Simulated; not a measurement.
## Co(0001) / 1 layer Ru(0001) / Co(0001): resistance against film thickness

How does the resistance across the layers grow with the film in Co(0001) / 1 layer Ru(0001) / Co(0001)?

Program: an electronic-structure code. Level of theory: plane-wave DFT, PBE, PAW files, collinear spin; ballistic transport by layer matching (Landauer), zero bias; PAW set soft_1. Results are calculated unless marked as measured.

### 1. The structure

The cell holds 10 atoms: 9 Co and 1 Ru. Its edges and angles: a = 2.505 Å, b = 2.505 Å, c = 20.899 Å, α = 90.0°, β = 90.0°, γ = 120.0°. It derives from Co and Ru. Regions: lead, 9 atoms (9 Co); films, 1 atom (1 Ru). The structure is stacked along c, and the current runs across the ab planes.

### 2. With 1 layer

The film is laid into the lead at the lead's in-plane lattice, and the cell closes on the lead's own image. The mesh across the current, 34×34, is finer than the density's, because channels open and close sharply across the zone. Energies from -1 to 1 eV in steps of 0.036 eV cover the slope of the Fermi function at 300 K, so the program can form a conductance.

The input, input.yaml:

```yaml
crystal:
  lattice:
    - [2.5054, 0.0, 0.0]
    - [-1.2527, 2.1697400466, 0.0]
    - [0.0, 0.0, 20.8989950149]
  atoms:
    - { symbol: Co, position: [0.3333333333, 0.6666666667, 0.048917424], spin: 2.0 }
    - { symbol: Co, position: [0.6666666667, 0.3333333333, 0.146752272], spin: 2.0 }
    - { symbol: Co, position: [0.3333333333, 0.6666666667, 0.2445871199], spin: 2.0 }
    - { symbol: Co, position: [0.6666666667, 0.3333333333, 0.3424219679], spin: 2.0 }
    - { symbol: Ru, position: [0.3333333333, 0.6666666667, 0.451082576] }
    - { symbol: Co, position: [0.6666666667, 0.3333333333, 0.5597431841], spin: 2.0 }
    - { symbol: Co, position: [0.3333333333, 0.6666666667, 0.6575780321], spin: 2.0 }
    - { symbol: Co, position: [0.6666666667, 0.3333333333, 0.7554128801], spin: 2.0 }
    - { symbol: Co, position: [0.3333333333, 0.6666666667, 0.853247728], spin: 2.0 }
    - { symbol: Co, position: [0.6666666667, 0.3333333333, 0.951082576], spin: 2.0 }
magnetization:
  spin_polarized: true
kpoints:
  mp_grid: { grid: [17, 17, 2] }
hamiltonian:
  xc: pbe
  pseudopotentials: { kind: paw, paw: { folder: soft_1 } }
scf:
  occupations: { method: fermi_dirac, width: 0.1 }
output:
  transmission: { leads: [[0, 2]], kmesh: [34, 34], e_range: [-1.0, 1.0], de: 0.036 }
  write_potential: true
  write_density: true
  volumetric_format: npy
  elf: true
```

Command:

```sh
> dft run input.yaml --threads 8 --pin off --max-ram 15360MiB --backend cpu --events-out ev --progress --plain --runs-dir out
```

Numbers of over 12 decimals in the logs are rounded to 6 here.

Output:

```text
Engine: dft, x86_64-unknown-linux-gnu
Pseudopotentials: kind: paw
Pseudopotential: Co, paw, valence charge 17, recommended cutoff 420 eV (normal), soft_1/Co.paw
Pseudopotential: Ru, paw, valence charge 16, recommended cutoff 420 eV (normal), soft_1/Ru.paw
Functional definition: PBE
  parameter kappa = 0.804
  parameter beta = 0.066725
  exchange = pbe_x(kappa = kappa, mu = beta*pi^2/3)
  correlation = pbe_c(beta = beta)
Crystal: 10 atoms, lattice volume = 113.608 Å³
Basis set: ecut = 420 eV, 2199 PW (Γ)
Bands: 113, of which v1, the nominal top of the filled ones, is band 85 counted from 1 (84 counted from 0)
Symmetry: 12 space group operations
Space group: P-6m2 (ITA 187), of the structure as read, at distance tolerance 4.8e-5 Å
Magnetic group: BNS 187.209 (UNI 1439), of the structure as read, at distance tolerance 4.8e-5 Å
k-points: 66 of 578 (time reversal used)
Non-local potential: Co, projectors of the file, l = 0: 3, l = 1: 2, l = 2: 3, l = 3: 1
Non-local potential: Ru, projectors of the file, l = 0: 3, l = 1: 2, l = 2: 2, l = 3: 1
PAW form: soft (Blöchl's): semilocal exchange-correlation on the pseudo side does not see the compensation charge
PAW one-centre angular grid: Co, 590 points (default); XC on 64 Gauss nodes
PAW one-centre angular grid: Ru, 590 points (default); XC on 64 Gauss nodes
Initial density: superposition of atomic densities (chi_scale 0.1, normalization cell)
Starting moments: Σ|m| = 18 μB on 9 of 10 sites
Initial wavefunctions: pseudopotential atomic-orbital guess
Functional: x = pbe(κ = 0.804, μ = 0.219515), c = pbe(β = 0.066725)
SCF iter   1: F=—  HF=-52010.724762 eV  |F-HF|=—  |Δ(HF+E_count)|=         —  Δρ=5.93e-2 (↑5.93e-2 ↓5.62e-2)  dr2=5.99e1  dr2_m=3.75e-1  M=14.706 μB ∫|m|=15.498 μB  β_m=0.30  ethr=3.10e-3  ⟨swp⟩=5.1  Hψ=45927  notcnv=0  defer=530
Mixer restart at iter 1: flushing history
preconditioner: auto → Kerker (q_TF=auto, 2.915 Å⁻¹)  [metal: Δε(μ)=0.002 eV  Ē_g=8.470 eV  σ=0.100 eV  W_gap=0.00  n_scr=36 (ndim 8)  ℏωp=32.9 eV  f_vac=0.000  D(μ)=9.95/eV (n_scr^D=140)]
spin=Collinear: Kerker preconditioning applied to the charge; magnetization (m = ρ↑ − ρ↓) channel mixes plain (no charge-response kernel on spin).
SCF iter   2: F=—  HF=-52008.292977 eV  |F-HF|=—  |Δ(HF+E_count)|=    2.43e0  Δρ=2.73e-2 (↑2.69e-2 ↓2.73e-2)  dr2=2.29e1  dr2_m=1.42e-1  M=14.882 μB ∫|m|=15.909 μB  β_m=0.38  ethr=3.10e-3  ⟨swp⟩=2.1  Hψ=25633  notcnv=0  defer=1417
SCF iter   3: F=—  HF=-52011.930375 eV  |F-HF|=—  |Δ(HF+E_count)|=    3.64e0  Δρ=1.62e-2 (↑1.62e-2 ↓9.46e-3)  dr2=3.46e-1  dr2_m=5.42e-2  M=14.984 μB ∫|m|=16.259 μB  β_m=0.44  ethr=3.10e-3  ⟨swp⟩=2.0  Hψ=21231  notcnv=0  defer=1444
SCF iter   4: F=—  HF=-52012.739157 eV  |F-HF|=—  |Δ(HF+E_count)|=   8.09e-1  Δρ=1.90e-2 (↑1.50e-2 ↓1.90e-2)  dr2=6.10e0  dr2_m=3.10e-2  M=14.467 μB ∫|m|=15.919 μB  β_m=0.44  ethr=2.05e-4  ⟨swp⟩=2.0  Hψ=25559  notcnv=0  defer=1448
SCF iter   5: F=—  HF=-52013.638689 eV  |F-HF|=—  |Δ(HF+E_count)|=   9.00e-1  Δρ=1.19e-2 (↑5.29e-3 ↓1.19e-2)  dr2=1.86e0  dr2_m=2.76e-2  M=14.214 μB ∫|m|=15.877 μB  β_m=0.69  ethr=2.05e-4  ⟨swp⟩=2.9  Hψ=25050  notcnv=0  defer=1508
SCF iter   6: F=—  HF=-52013.572600 eV  |F-HF|=—  |Δ(HF+E_count)|=   6.61e-2  Δρ=3.75e-3 (↑2.12e-3 ↓3.75e-3)  dr2=1.09e-1  dr2_m=2.48e-3  M=14.342 μB ∫|m|=15.989 μB  β_m=0.65  ethr=2.05e-4  ⟨swp⟩=2.0  Hψ=18469  notcnv=0  defer=1547
SCF iter   7: F=—  HF=-52013.572261 eV  |F-HF|=—  |Δ(HF+E_count)|=   3.39e-4  Δρ=2.53e-3 (↑2.53e-3 ↓1.41e-3)  dr2=1.39e-1  dr2_m=7.64e-4  M=14.353 μB ∫|m|=16.006 μB  β_m=0.57  ethr=6.44e-5  ⟨swp⟩=2.0  Hψ=20044  notcnv=0  defer=1552
SCF iter   8: F=—  HF=-52013.570116 eV  |F-HF|=—  |Δ(HF+E_count)|=   2.15e-3  Δρ=1.85e-3 (↑9.65e-4 ↓1.85e-3)  dr2=3.82e-2  dr2_m=7.12e-4  M=14.365 μB ∫|m|=16.024 μB  β_m=0.53  ethr=6.44e-5  ⟨swp⟩=1.5  Hψ=15375  notcnv=0  defer=1549
SCF iter   9: F=—  HF=-52013.569993 eV  |F-HF|=—  |Δ(HF+E_count)|=   1.23e-4  Δρ=6.09e-4 (↑5.00e-4 ↓6.09e-4)  dr2=1.39e-2  dr2_m=6.56e-5  M=14.382 μB ∫|m|=16.054 μB  β_m=0.54  ethr=2.26e-5  ⟨swp⟩=1.1  Hψ=14961  notcnv=0  defer=1552
SCF iter  10: F=—  HF=-52013.570523 eV  |F-HF|=—  |Δ(HF+E_count)|=   5.30e-4  Δρ=2.63e-4 (↑1.84e-4 ↓2.63e-4)  dr2=1.51e-3  dr2_m=9.43e-6  M=14.380 μB ∫|m|=16.046 μB  β_m=0.50  ethr=8.23e-6  ⟨swp⟩=1.0  Hψ=15545  notcnv=0  defer=1552
SCF iter  11: F=—  HF=-52013.570613 eV  |F-HF|=—  |Δ(HF+E_count)|=   9.01e-5  Δρ=1.89e-4 (↑7.16e-5 ↓1.89e-4)  dr2=5.58e-5  dr2_m=5.63e-6  M=14.380 μB ∫|m|=16.045 μB  β_m=0.48  ethr=8.93e-7  ⟨swp⟩=1.0  Hψ=15018  notcnv=0  defer=1552
SCF iter  12: F=—  HF=-52013.570620 eV  |F-HF|=—  |Δ(HF+E_count)|=   7.44e-6  Δρ=1.35e-4 (↑3.99e-5 ↓1.35e-4)  dr2=3.53e-5  dr2_m=4.43e-6  M=14.380 μB ∫|m|=16.045 μB  β_m=0.66  ethr=3.30e-8  ⟨swp⟩=2.1  Hψ=18378  notcnv=0  defer=1552
SCF iter  13: F=—  HF=-52013.570625 eV  |F-HF|=—  |Δ(HF+E_count)|=   5.03e-6  Δρ=5.98e-5 (↑4.71e-5 ↓5.98e-5)  dr2=1.71e-5  dr2_m=1.28e-7  M=14.380 μB ∫|m|=16.046 μB  β_m=0.59  ethr=2.09e-8  ⟨swp⟩=2.1  Hψ=18789  notcnv=0  defer=1552
SCF iter  14: F=—  HF=-52013.570625 eV  |F-HF|=—  |Δ(HF+E_count)|=   7.38e-7  Δρ=3.48e-5 (↑2.35e-5 ↓3.48e-5)  dr2=2.91e-5  dr2_m=1.81e-7  M=14.381 μB ∫|m|=16.047 μB  β_m=0.50  ethr=1.01e-8  ⟨swp⟩=2.0  Hψ=19855  notcnv=0  defer=1552
SCF iter  15: F=—  HF=-52013.570624 eV  |F-HF|=—  |Δ(HF+E_count)|=   8.65e-7  Δρ=1.28e-5 (↑1.02e-5 ↓1.28e-5)  dr2=4.59e-7  dr2_m=2.42e-8  M=14.381 μB ∫|m|=16.047 μB  β_m=0.61  ethr=1.01e-8  ⟨swp⟩=1.0  Hψ=14919  notcnv=0  defer=1552
SCF iter  16: F=—  HF=-52013.570624 eV  |F-HF|=—  |Δ(HF+E_count)|=   5.06e-7  Δρ=8.13e-6 (↑5.44e-6 ↓8.13e-6)  dr2=6.05e-7  dr2_m=1.00e-8  M=14.381 μB ∫|m|=16.047 μB  β_m=0.61  ethr=2.71e-10  ⟨swp⟩=2.0  Hψ=19779  notcnv=0  defer=1552
SCF iter  17: F=—  HF=-52013.570624 eV  |F-HF|=—  |Δ(HF+E_count)|=   6.62e-9  Δρ=8.44e-6 (↑4.47e-6 ↓8.44e-6)  dr2=2.02e-7  dr2_m=7.85e-9  M=14.381 μB ∫|m|=16.047 μB  β_m=0.48  ethr=2.71e-10  ⟨swp⟩=2.0  Hψ=19117  notcnv=0  defer=1552
SCF iter  18: F=—  HF=-52013.570624 eV  |F-HF|=—  |Δ(HF+E_count)|=  4.22e-10  Δρ=2.81e-6 (↑1.78e-6 ↓2.81e-6)  dr2=4.13e-8  dr2_m=9.14e-10  M=14.381 μB ∫|m|=16.047 μB  β_m=0.68  ethr=1.19e-10  ⟨swp⟩=1.4  Hψ=17515  notcnv=0  defer=1552
SCF iter  19: F=-52013.570624 eV  HF=-52013.570624 eV  |F-HF|=1.64e-8  |Δ(HF+E_count)|=   1.76e-8  Δρ=2.97e-6 (↑8.08e-7 ↓2.97e-6)  dr2=1.78e-8  dr2_m=1.44e-9  M=14.381 μB ∫|m|=16.047 μB  ethr=2.44e-11  ⟨swp⟩=7.9  Hψ=57804  notcnv=0
SCF 1 converged in 19 iterations: F = -52013.570624 eV  dr2 = 1.78e-8
  greatest PAW one-centre occupation: 1.001 electrons in one spin orbital (limit 2), on the Co atom at site 0 (counted from 0), in its partial waves of l = 1
transmission: 644 of 6384 steps passed
transmission: 1278 of 6384 steps passed
[...]
transmission: 6384 of 6384 steps passed
SCF converged after 19 iterations
Magnetization: 14.3813 μB (91.6906 up, 77.3094 down)
Absolute magnetization: 16.0650 μB (∫|ρ↑−ρ↓|, with the PAW one-centre terms)
Spin contamination: 0.4163 ħ² per cell (⟨S²⟩ above its minimum at these occupations)
Per-site moments (μB) at R_I (Å): [(1.715536, 1.033141), (1.710630, 1.033141), (1.723438, 1.033141), (1.567315, 1.033141), (-0.080758, 1.033477), (1.567315, 1.033141), (1.723438, 1.033141), (1.710630, 1.033141), (1.715536, 1.033141), (1.711097, 1.033141)]
Free energy (F): -52013.570624 eV
Harris-Foulkes:  -52013.570624 eV  (|F-HF|=1.64e-8)
Internal energy: -52013.225655 eV  (E = F + TS)
E sigma→0 (E₀):  -52013.398140 eV
Entropy (-TS):   -0.344970 eV (-34.497 meV/atom)
Fermi energy:    18.807630 eV
--- Per-component energies (eV) ---
  E_band       = -2305.520944
  E_kinetic    = 3083.615210
  E_local      = -26455.897317  (includes V_loc(G=0)·N_el)
  E_nonlocal   = 4321.810284
  E_hartree    = 11648.940837
  E_xc         = -998.548594
  E_vxc        = -1281.306632  (∫ρ·V_xc dr)
  E_paw        = -17644.329784  (= ΣΔE_a)
  E_vpaw       = -5271.622511  (= ΣTr[D̂ρ^β])
  E_aug_tail   = 0.000565  (compensation charges beyond the density's cutoff)
  E_ewald      = -25968.816857
  E_smearing   = -0.344970  (= −TS)
  E_closure    = -0.000000  (closes the sum)
  Σ components = -52013.570624   (vs F -52013.570624, Δ=0.00e0)
--- Band table (eV; the first three rows and the last of 132) ---
  k-point 0 ↑: bands = [... 81 lower, 17.1837, 17.2221, 17.2221, 17.3116, 17.4609, 17.4609, 17.5764, 17.5764, ... 24 higher]
  k-point 1 ↑: bands = [... 81 lower, 17.0541, 17.2716, 17.2716, 17.4040, 17.4040, 17.6341, 17.6341, 17.7109, ... 24 higher]
  k-point 2 ↑: bands = [... 81 lower, 17.0679, 17.0954, 17.2025, 17.2170, 17.3740, 17.4524, 17.4764, 17.5671, ... 24 higher]
  k-point 65 ↓: bands = [... 81 lower, 19.6877, 19.6894, 19.7382, 19.7586, 19.7790, 19.8277, 19.8816, 19.8870, ... 24 higher]
--- Transmission ---
  basis      : 55 plane waves across, 28 finite elements along
  points     : 114, standing for a mesh of 34 x 34
  filling    : by the input's occupations and mesh, since the crystals that have channels conduct as metals do. If one of these is a semiconductor, that mesh has misplaced its level
  energies   : 56 from -1.000000 to 0.980000 eV about the Fermi level, 0.036000 eV apart; the leads are filled to 0.000000 eV, and channels, transmission and decay are at 0.008000 eV
  crystal 0  : Co2, at the sites [0, 2], period 4.0893 Å, over 18.40 Å; its Hamiltonian steps by up to 17.2 meV
    offset         : up to 0.0000 Å between an atom of the period and one for which it stands
    filled         : 1.4 meV under the level at which it is neutral
    channels       : 5.813149e-1 up, 1.291522e0 down
    conductance    : 1.3373e15 S/m² at 300 K; may be off by some 0.0 % by where its bands' edges are placed, 2.9 % from the k-mesh, 0.1 % from the distance to neutral
    slowest decay  : 0.0350 /Å at (0.1765, 0.0882)
  junction   : crystal 0 to crystal 0, -0.70 to 16.11 Å
    transmission   : 4.020158e-1 up, 9.721245e-1 down
    conductance    : 9.8068e14 S/m² at 300 K (1.0247e15 on every other point, 9.8018e14 on every other energy)
    error estimate : 0.1 % from the energy spacing and 0.1 % from band edges of the leads and from resonances (wavevectors taken as independent; lower de), 3.4 % from the k-mesh, 12.3 % from the steps of its leads' Hamiltonians or their offsets (lay more layers), 0.0 % from the distance to neutral
    resistance     : 2.6854e-4 Ω µm² beyond half of each lead's own
```

Elapsed: 4 min, on 8 threads of Intel Xeon at 2.70GHz, shared host; peak memory 1.7 GiB; 24 min of CPU time.

In the SCF lines HF is the Harris–Foulkes energy and dr2 the Hartree energy of the density residual, in eV; the loop may stop once dr2 is under the threshold and the program's other checks hold. Hψ counts applications of the Hamiltonian.

Numbers from this step:

```
free energy                                                                : -52013.5706 eV
energy at zero smearing                                                    : -52013.3981 eV
Fermi energy                                                               : 18.81 eV
magnetization                                                              : 14.38 μB
absolute magnetization                                                     : 16.07 μB
cell area                                                                  : 5.436 Å²
step of the lead's potential                                               : 17.2 meV
ballistic conductance of the lead                                          : 1.34e15 S/m²
estimated errors of the lead's conductance                                 : 0, 2.9, 0.1 % (band edges, k-mesh, distance from neutral)
lead conductance per cell                                                  : 0.9383 G₀
conductance of the junction                                                : 9.81e14 S/m²
junction conductance per cell                                              : 0.6880 G₀
estimated errors of the junction's conductance                             : 0.1, 0.1, 3.4, 12.3, 0 % (energy step, band edges, k-mesh, leads' steps, distance from neutral)
area resistance that the stack adds (contact term taken off, spin by spin) : 0.2685 fΩ m²
```

Per spin. Transmission, zone mean against energy, zero at the Fermi level:

```
energy (eV)   T up  T down
     -1.000  0.856   0.624
     -0.964  0.907   0.641
     -0.892  0.813   0.591
     -0.856  0.767   0.581
     -0.784  0.639   0.556
     -0.748  0.613   0.585
     -0.676  0.570   0.684
     -0.640  0.486   0.730
     -0.568  0.308   0.866
     -0.532  0.325   0.954
     -0.460  0.350   0.983
     -0.424  0.353   0.954
     -0.352  0.359   0.942
     -0.316  0.369   0.926
     -0.244  0.373   0.915
     -0.208  0.397   0.944
     -0.136  0.398   0.993
     -0.100  0.408    1.02
     -0.028  0.396   0.944
      0.008  0.402   0.972
      0.080  0.390   0.983
      0.116  0.373   0.948
      0.188  0.392   0.919
      0.224  0.374   0.902
      0.296  0.420   0.872
      0.332  0.430   0.885
      0.404  0.448   0.776
      0.440  0.466   0.799
      0.512  0.495   0.820
      0.548  0.495   0.779
      0.620  0.488   0.843
      0.656  0.489   0.873
      0.728  0.513   0.889
      0.764  0.518   0.938
      0.836  0.524    1.08
      0.872  0.514    1.14
      0.944  0.547    1.27
      0.980  0.567    1.21
```

Per spin. Open channels, zone mean against energy, zero at the Fermi level:

```
energy (eV)  lead up  lead down
     -1.000     1.75       1.29
     -0.928     1.94       1.31
     -0.856     1.88       1.22
     -0.784     1.56       1.13
     -0.712     1.32       1.17
     -0.676     1.19       1.27
     -0.604    0.683       1.31
     -0.532    0.478       1.44
     -0.460    0.499       1.42
     -0.388    0.504       1.34
     -0.316    0.525       1.25
     -0.244    0.550       1.25
     -0.172    0.550       1.27
     -0.100    0.550       1.33
     -0.028    0.555       1.27
      0.008    0.581       1.29
      0.080    0.623       1.32
      0.152    0.633       1.32
      0.224    0.633       1.24
      0.296    0.618       1.24
      0.368    0.618       1.19
      0.440    0.633       1.13
      0.512    0.716       1.14
      0.584    0.716       1.17
      0.656    0.706       1.21
      0.692    0.706       1.32
      0.764    0.690       1.51
      0.836    0.711       1.64
      0.908    0.732       1.82
      0.980    0.784       1.89
```

Transmission over k1 and k2. At 0.0080 eV from the Fermi level, spin up.

Ten even steps from '0' (0.000) to '9' (0.999), each cell a mean:
```
0002100000000001200000000000000000
0059866532123568965000000000000000
0029969999779999879600000000000000
0009989999999999989970000000000000
0006999999888889999998200000000000
0003899998877777889999820000000000
0002599887765444567889973100000000
0005899887543111124578899851000000
0008999887531000001246789999500000
0049999997631001000013578999985200
0029969998752001000001357899959900
0005789999865200100100146799998960
0000129999986531000000135789999910
0000000479988764311001245788999600
0000000013699887654333456788996300
0000000000149999887666677899996200
0000000000004999999888888999999400
0000000000000399999999899999999800
0000000000000018869999988999958900
0000000000000001899998633568999950
0000000000000000005200000000002500
0000000000000000000000000000000000
```
Columns: k1 (b1) from -0.5 to 0.471; rows upwards: k2 (b2) from -0.5 to 0.471.

Open channels over k1 and k2. At 0.0080 eV from the Fermi level, spin up.

Values, 12 rows by 16 columns, each cell a mean:
```
0.03 0.83 0.54 0.29 0.29 0.29 0.29 0.96 0.42 0.00 0.00 0.00 0.00 0.00 0.00 0.00
0.05 0.93 1.00 1.00 1.00 1.00 1.00 1.00 1.04 0.64 0.00 0.00 0.00 0.00 0.00 0.00
0.00 0.59 1.00 1.00 1.00 1.00 1.00 1.00 1.00 0.99 0.59 0.05 0.00 0.00 0.00 0.00
0.00 0.59 1.00 1.00 1.00 1.00 1.00 1.00 1.00 1.00 1.00 0.79 0.17 0.00 0.00 0.00
0.01 0.64 1.00 1.00 1.00 1.00 1.00 1.00 1.00 1.00 1.00 1.00 0.93 0.35 0.06 0.00
0.08 1.12 1.00 1.00 1.00 1.00 1.00 0.67 0.50 1.00 1.00 1.00 1.00 1.00 1.16 0.06
0.00 0.46 0.88 1.00 1.00 1.00 1.00 1.00 0.67 1.00 1.00 1.00 1.00 1.00 1.00 0.72
0.00 0.00 0.01 0.39 0.94 1.00 1.00 1.00 1.00 1.00 1.00 1.00 1.00 1.00 1.00 0.06
0.00 0.00 0.00 0.00 0.19 0.82 1.00 1.00 1.00 1.00 1.00 1.00 1.00 1.00 1.00 0.06
0.00 0.00 0.00 0.00 0.00 0.06 0.63 0.99 1.00 1.00 1.00 1.00 1.00 1.00 1.00 0.06
0.00 0.00 0.00 0.00 0.00 0.00 0.00 1.05 1.00 0.99 0.94 0.94 0.94 0.94 1.04 0.73
0.00 0.00 0.00 0.00 0.00 0.00 0.00 0.00 0.31 0.24 0.00 0.00 0.00 0.00 0.52 0.03
```
Columns: k1 (b1) from -0.5 to 0.471; rows upwards: k2 (b2) from -0.5 to 0.471.

Transmission over k1 and k2. At 0.0080 eV from the Fermi level, spin down.

Values, 12 rows by 16 columns, each cell a mean:
```
1.43 1.72 0.76 0.78 0.73 0.66 0.85 1.08 2.00 0.84 0.74 0.59 0.62 0.62 0.63 0.82
0.79 0.86 0.96 0.93 0.94 1.20 0.97 0.95 1.02 0.75 0.75 0.59 0.55 0.53 0.54 0.62
0.78 0.71 0.89 0.93 0.90 0.38 0.44 0.80 0.94 0.92 0.77 0.69 0.66 0.56 0.55 0.64
0.78 0.65 1.18 0.64 0.85 1.59 1.62 1.61 1.32 0.62 0.99 0.92 0.65 0.69 0.54 0.62
0.77 0.85 0.99 0.52 0.99 1.78 1.80 1.79 1.80 1.60 0.69 0.84 0.85 0.88 0.74 0.60
1.74 1.43 0.96 0.89 1.05 1.75 1.79 1.79 1.79 1.79 1.76 1.00 0.95 0.96 1.29 1.84
1.40 0.98 0.80 0.94 0.83 1.08 1.75 1.78 1.79 1.79 1.79 1.55 0.66 0.92 0.95 1.04
0.73 0.70 0.75 0.79 0.90 0.78 0.72 1.66 1.80 1.78 1.80 1.59 0.29 1.10 0.86 0.75
0.70 0.56 0.57 0.68 0.76 0.87 0.87 0.82 1.21 1.17 1.20 0.94 0.71 1.10 0.83 0.69
0.71 0.58 0.53 0.56 0.66 0.71 0.88 0.95 0.93 0.72 0.67 0.88 0.91 0.95 0.91 0.78
0.69 0.57 0.54 0.55 0.55 0.60 0.74 1.10 1.24 0.89 0.91 0.91 0.80 0.94 1.15 1.13
1.72 0.62 0.68 0.68 0.68 0.68 0.57 1.49 2.00 0.78 0.78 0.71 0.69 0.82 0.94 1.52
```
Columns: k1 (b1) from -0.5 to 0.471; rows upwards: k2 (b2) from -0.5 to 0.471.

Spin density in the ca plane at fractional y = 0.667, with atoms of Co and Ru within 0.2 Å of it.

Ten even steps from '0' (0.0 e/Å³) to '9' (4.1 e/Å³), each cell a mean:
```
00000000000000000000000000000000000000000000
00000000000000000000000000000000000000000000
00000000000000000000000000000000000000000000
01210000000002200000000000000000000012100000
03940000000028610000000000000000000029500000
04940000000029710000000000000000000039500000
01210000000002200000000000000000000012100000
00000000000000000000000000000000000000000000
```
Columns run along c (16.0 Å, from fractional 0.01 to 0.78 of the cell), rows up along a (2.5 Å). Atoms in or near the plane, at fractional coordinates: Co at (0.05, 0.33), Co at (0.24, 0.33), Ru at (0.45, 0.33), Co at (0.66, 0.33).

Electrostatic potential energy in the ca plane at fractional y = 0.667, with atoms of Co and Ru within 0.2 Å of it. With pseudopotentials it is smooth inside the atoms' cores, unlike the true potential.

Ten even steps from '0' (-42 eV) to '9' (20 eV), each cell a mean:
```
99999986579999999965699998899985589999999865
99999986579999999965699998899985579999999865
97679997789986689987899964579987789976689977
73236999999842259999999610048999999742369999
52225999999722238999999500017999999622248999
52225999999722238999999500017999999622248999
73236999999842259999999610048999999742369999
97569998789975689987899863479997799975689987
```
Columns run along c (16.0 Å, from fractional 0.01 to 0.78 of the cell; values clipped at the 3rd and 97th percentile), rows up along a (2.5 Å). Atoms in or near the plane, at fractional coordinates: Co at (0.05, 0.33), Co at (0.24, 0.33), Ru at (0.45, 0.33), Co at (0.66, 0.33).

[end of part 1 of 3]

[Logs are printed without paths, hosts, clocks, repeated set-up lines and the standing remarks that a program may print on its own settings, such as how far it seeks lower states.]

[Hosts, paths, dates, database ids (printed as entryN), source tags and the programs' standing remarks are cut or masked in the printed files.]
